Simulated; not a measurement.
The pair A = AsH3 (SMILES [AsH3]) (first 4 atoms), B = CH3I (SMILES CI); geometry from B3LYP-D3(BJ)/def2-TZVP.
(charge 0, multiplicity 1):
```xyz
9

As    -0.01255    -0.14605     0.39546
H     -0.28424    -0.22804    -1.10482
H     -1.48300     0.07472     0.71952
H     -0.13104    -1.65353     0.56878
C      1.78752     0.95807     3.79244
I      0.16815    -0.35573     4.34190
H      1.76797     1.04690     2.71200
H      1.60822     1.91061     4.27746
H      2.70605     0.50073     4.14155
```

Correlated levels freeze the cores. Filled d and f shells under p-block atoms count as core. MP2 and its Hartree–Fock in def2-QZVPPD are density fitted.

Run with an electronic-structure code. Values without a source in brackets are computed. In def2 rows elements past Kr take small-core potentials, without spin–orbit coupling.

The counterpoise-corrected interaction energy is E(AB) − E(A in the pair's basis) − E(B in the pair's basis). Total energies (hartree):

| level | AB | A in the pair's basis | B in the pair's basis |
|---|---|---|---|
| HF/def2-TZVPPD | -2572.2209478 | -2235.9319553 | -336.2901454 |
| MP2/def2-TZVPPD | -2572.7086603 | -2236.0903190 | -336.6152354 |
| HF/def2-QZVPPD | -2572.2690476 | -2235.9770584 | -336.2931573 |
| MP2/def2-QZVPPD | -2572.7962374 | -2236.1456640 | -336.6470513 |
| CCSD(T)/def2-TZVPPD | -2572.7838801 | -2236.1232125 | -336.6581374 |

Task: Work out the counterpoise-corrected interaction energy at the basis-set limit: extrapolate the MP2 correlation part as X⁻³, take Hartree–Fock from the larger set, and add the CCSD(T) − MP2 difference of def2-TZVPPD.

Result: 
1. Differences (1 hartree = 627.509 kcal/mol): HF/def2-TZVPPD 0.723; MP2/def2-TZVPPD -1.949; HF/def2-QZVPPD 0.733; MP2/def2-QZVPPD -2.210; CCSD(T)/def2-TZVPPD -1.588.
2. Correlation parts, MP2 less HF: -2.672 in def2-TZVPPD (X = 3), -2.943 in def2-QZVPPD (X = 4).
3. Limit (4³·(-2.943) − 3³·(-2.672))/(4³ − 3³) = -3.141; with HF/def2-QZVPPD it gives -2.408.
4. CCSD(T) less MP2 in def2-TZVPPD: 0.361.
Result: -2.05 kcal/mol, against -1.95 at MP2/def2-TZVPPD. It is an estimate of this method's limit, not of the exact value.
